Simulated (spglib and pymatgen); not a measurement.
YbB4: tetragonal, a = 7.1227 Å, b = 7.1227 Å, c = 4.0744 Å, α = 90.00°, β = 90.00°, γ = 90.00°.

**Question.** Compute d for (112) and (3 -1 2) and their interplanar angle.

**Answer.** d(112) = 1.889 Å, d(3 -1 2) = 1.511 Å, angle between normals 36.9°; both lie in the zone [1 1 -1].

**Question.** Give the spacings of the planes (-2 3 0) and (320) and the angle between them.

**Answer.** d(-2 3 0) = 1.975 Å, d(320) = 1.975 Å, angle between normals 90.0°; both lie in the zone [0 0 -1].

**Question.** Compute d for (2 -1 -1) and (013) and their interplanar angle.

**Answer.** d(2 -1 -1) = 2.509 Å, d(013) = 1.334 Å, angle between normals 132.1°; both lie in the zone [-1 -3 1].

Structure: Materials Project mp-1189298, relaxed with DFT. (spglib and pymatgen; tolerance 0.01 Å.)
